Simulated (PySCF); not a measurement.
Gas-phase reaction: 2 CaF → 2 Ca + F₂

Computed with PySCF and rigid-rotor harmonic-oscillator thermochemistry at 1 bar. The comparison is the NASA 1993 polynomial table, which mixes measured and estimated data. † marks an energy on the PBE0/def2-TZVP geometry and frequencies; other levels use their own. CCSD(T) freezes the core. 6-31G* has spherical d functions here. Open shells (unrestricted): CaF (multiplicity 2); the rest are closed-shell singlets. B3LYP is the form with VWN-RPA correlation. For Ca the outer core is correlated in a valence basis, which is rough. CCSD(T) isn't extrapolated to the basis-set limit. The table's entry may be an old estimate for CaF (not checked at source).

| level | ΔH°(298 K), kJ |
|---|---|
| table | 899.5 |
| B3LYP/6-31G* | ___ |
| B3LYP/def2-TZVP† | 917.4 |
| BLYP/def2-TZVP† | 912.1 |
| CCSD(T)/def2-TZVPP† | ___ |
| HF/6-31G* | ___ |
| HF/def2-TZVP† | 929.2 |
| PBE/def2-TZVP† | 923.4 |
| PBE0/def2-SVP† | 930.9 |
| ωB97M-V/def2-TZVP† | ___ |

Q: Fill in the missing entries.

A: 
- B3LYP/6-31G*, ΔH°(298 K), kJ: 701.7
- CCSD(T)/def2-TZVPP†, ΔH°(298 K), kJ: 833.3
- HF/6-31G*, ΔH°(298 K), kJ: 814.7
- ωB97M-V/def2-TZVP†, ΔH°(298 K), kJ: 882.6
